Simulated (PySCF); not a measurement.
Gas-phase reaction: 2 ICl = I₂ + 2 Cl

Computed with PySCF and rigid-rotor harmonic-oscillator thermochemistry at 1 bar. † marks an energy on the PBE0/def2-TZVP geometry and frequencies. Open shells (unrestricted): Cl (multiplicity 2); the rest are closed-shell singlets. Spin-orbit splitting is ignored; it lowers the true energy and changes the entropy of Cl. I: scalar-relativistic def2 core potential, no spin-orbit coupling.

BLYP/def2-TZVP† gives ΔH°(298 K) = 266 kJ.

Question: What do PBE0/def2-SVP†, LDA/def2-TZVP†, PBE/def2-TZVP† give?

Answer: PBE0/def2-SVP†: 240 kJ; LDA/def2-TZVP†: 365 kJ; PBE/def2-TZVP†: 294 kJ. For scale, ΔH°(298 K) is 266 kJ at this level, 276 kJ at ωB97M-V/def2-TZVP†, and runs from 100 to 365 kJ over the 18 levels computed.
